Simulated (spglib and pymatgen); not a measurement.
**Co₂As in P-62m**

Space group P-62m (No. 189); a = b = 11.8979 Å, c = 3.5819 Å, α = β = 90.00°, γ = 120.00°

| atom | site | symmetry | x | y | z |
|---|---|---|---|---|---|
| Co | 3f | m2m | 0.0000 | 0.3124 | 0.0000 |
| Co | 3f | m2m | 0.2032 | 0.2032 | 0.0000 |
| Co | 6k | m.. | 0.1725 | 0.5437 | 0.5000 |
| Co | 3g | m2m | 0.8721 | 0.8721 | 0.5000 |
| Co | 3g | m2m | 0.3720 | 0.3720 | 0.5000 |
| Co | 6j | m.. | 0.2813 | 0.4566 | 0.0000 |
| As | 1a | -62m | 0.0000 | 0.0000 | 0.0000 |
| As | 3f | m2m | 0.0000 | 0.5028 | 0.0000 |
| As | 6k | m.. | 0.1585 | 0.3363 | 0.5000 |
| As | 2c | -6.. | 0.3333 | 0.6667 | 0.0000 |

Expand the sites to the full conventional cell.

36 atoms, in fractional coordinates:

```csv
atom,x,y,z
Co,0.0000,0.3124,0.0000
Co,0.3124,0.0000,0.0000
Co,0.6876,0.6876,0.0000
Co,0.0000,0.7968,0.0000
Co,0.2032,0.2032,0.0000
Co,0.7968,0.0000,0.0000
Co,0.1725,0.5437,0.5000
Co,0.3712,0.8275,0.5000
Co,0.4563,0.6288,0.5000
Co,0.5437,0.1725,0.5000
Co,0.6288,0.4563,0.5000
Co,0.8275,0.3712,0.5000
Co,0.0000,0.1279,0.5000
Co,0.1279,0.0000,0.5000
Co,0.8721,0.8721,0.5000
Co,0.0000,0.6280,0.5000
Co,0.3720,0.3720,0.5000
Co,0.6280,0.0000,0.5000
Co,0.1753,0.7187,0.0000
Co,0.2813,0.4566,0.0000
Co,0.4566,0.2813,0.0000
Co,0.5434,0.8247,0.0000
Co,0.7187,0.1753,0.0000
Co,0.8247,0.5434,0.0000
As,0.0000,0.0000,0.0000
As,0.0000,0.5028,0.0000
As,0.4972,0.4972,0.0000
As,0.5028,0.0000,0.0000
As,0.1585,0.3363,0.5000
As,0.1778,0.8415,0.5000
As,0.3363,0.1585,0.5000
As,0.6637,0.8222,0.5000
As,0.8222,0.6637,0.5000
As,0.8415,0.1778,0.5000
As,0.3333,0.6667,0.0000
As,0.6667,0.3333,0.0000
```

Structure: Materials Project mp-18206, relaxed with DFT. Worked out with spglib and pymatgen to 0.01 Å.
